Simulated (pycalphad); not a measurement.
CALPHAD calculation (pycalphad, COST 507 light-alloy database (1999)), 1 atm. No gas phase is included, though pure Mg and Zn would boil below 1450 K. The data set is of 1999 and partly superseded. The system is extrapolated from its subsystems; higher-order compounds may be missing.

Question: How does the equilibrium phase assembly of Mg-2.42Cr-5.4Zn (at.%) change on cooling from 1450 K to 350 K?

Answer: 
| T (K) | phases above | phases below |
|---|---|---|
| 877.9 | BCC_A2 + LIQUID | BCC_A2 + HCP_A3 + LIQUID |
| 614.2 | BCC_A2 + HCP_A3 + LIQUID | BCC_A2 + HCP_A3 + MG7ZN3 |
| 598.4 | BCC_A2 + HCP_A3 + MG7ZN3 | BCC_A2 + HCP_A3 + MGZN |
Changes were sought between steps of 50 K, so a narrower field can be missed. At the top of the range, 1450 K, the alloy is not yet fully liquid: it holds LIQUID + BCC_A2.

Database names, with the compositions (at.%) that they take in these runs: MG7ZN3: Mg 72 Zn 28; MGZN: Zn 52 Mg 48. BCC_A2 is bcc; HCP_A3 is hcp.
